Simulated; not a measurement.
Potential energy curve for SiH (cation, charge +1), singlet.

Methods: CASSCF(4,5)/aug-cc-pVDZ; RCCSD = CCSD on RHF/aug-cc-pVDZ, frozen core.

The active space was taken from AVAS on the full valence shells. The lowest solution found at each distance is kept, so the active orbitals can change their character along the curve. Natural occupation numbers of the active orbitals and the T1 diagnostic of RCCSD:

| R / Å | occupations | T1 |
|---|---|---|
| 1.23 | 1.99 1.88 0.06 0.06 0.01 | 0.010 |
| 1.28 | 1.99 1.88 0.06 0.06 0.01 | 0.010 |
| 1.39 | 1.99 1.88 0.06 0.06 0.02 | 0.011 |
| 1.42 | 1.98 1.88 0.06 0.06 0.02 | 0.011 |
| 1.46 | 1.98 1.88 0.06 0.06 0.02 | 0.011 |
| 1.52 | 1.98 1.88 0.06 0.06 0.02 | 0.011 |
| 1.57 | 1.98 1.88 0.06 0.06 0.03 | 0.012 |
| 1.63 | 1.97 1.89 0.05 0.05 0.03 | 0.012 |
| 1.64 | 1.97 1.89 0.05 0.05 0.03 | 0.012 |
| 1.80 | 1.96 1.89 0.05 0.05 0.05 | 0.014 |
| 1.85 | 1.96 1.88 0.06 0.05 0.05 | 0.015 |
| 2.03 | 1.94 1.87 0.09 0.05 0.05 | 0.018 |
| 2.28 | 1.93 1.83 0.15 0.05 0.05 | 0.024 |
| 2.53 | 1.92 1.74 0.25 0.04 0.04 | 0.032 |
| 2.72 | 1.92 1.65 0.34 0.04 0.04 | — |
| 3.06 | 1.92 1.48 0.52 0.04 0.04 | — |
| 3.32 | 1.93 1.36 0.64 0.04 0.04 | — |

A dash means that the run gave no value there, or that the column was ended at a point which the program doubted or which failed a test of continuity chosen for this set; such a test can also cut sound points.

The T1 diagnostic of CCSD on the restricted reference of RCCSD exceeds 0.045 at 3.06 to 6.07 Å.
